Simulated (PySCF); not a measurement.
Gas-phase reaction: Ga₂H₆ + 2 GaH + 4 Cl → 4 GaH₂Cl

Method: PySCF energies plus ideal-gas RRHO corrections (1 bar). † marks an energy on the PBE0/def2-TZVP geometry and frequencies; other levels use their own. MP2 and CCSD(T) freeze the core. 6-31G* has spherical d functions here. Open shells (unrestricted): Cl (multiplicity 2, electronic degeneracy 6); the rest are closed-shell singlets. Spin-orbit splitting is ignored; it lowers the true energy and changes the entropy of Cl. B3LYP is the form with VWN-RPA correlation. Ga: all electrons, no relativistic terms. Ga₂H₆, GaH, GaH₂Cl: computed as isolated molecules; such fragments, hydroxides, amides, oligomers or adducts are transient or little studied in the gas. MP2 isn't extrapolated to the basis-set limit; its ΔH°(298 K) is -1366.0 kJ in def2-SVP and -1436.1 kJ in def2-TZVPP. CCSD(T) isn't extrapolated to the basis-set limit; its ΔH°(298 K) is -1277.2 kJ in def2-SVP and -1334.6 kJ in def2-TZVPP. The harmonic model lacks anharmonicity and excited electronic states, which grow with temperature; levels with a mode under 35 cm⁻¹ are left out.

```csv
level,"ΔE electronic, kJ","ΔH°(298 K), kJ","ΔS°(298 K), J/K","ΔG°(2000 K), kJ"
B3LYP/def2-TZVP†,-1307,-1299,-311,-648
CCSD(T)/def2-SVP†,-1285,-1277,-311,-626
HF/6-31G*,-1085,-1075,-313,-419
HF/def2-TZVP†,-1118,-1110,-311,-459
M06-2X/def2-TZVP†,-1404,-1396,-311,-745
MP2/def2-TZVPP†,-1444,-1436,-311,-785
PBE/def2-SVP,-1389,-1381,-311,-731
PBE/def2-TZVP†,-1379,-1371,-311,-720
PBE0/def2-QZVP†,-1380,-1372,-311,-721
PBE0/def2-SVP†,-1382,-1374,-311,-723
LDA/def2-TZVP†,-1555,-1547,-311,-896
```
ΔH° is lowest at LDA/def2-TZVP† and highest at HF/6-31G*. No reference value is set beside these.
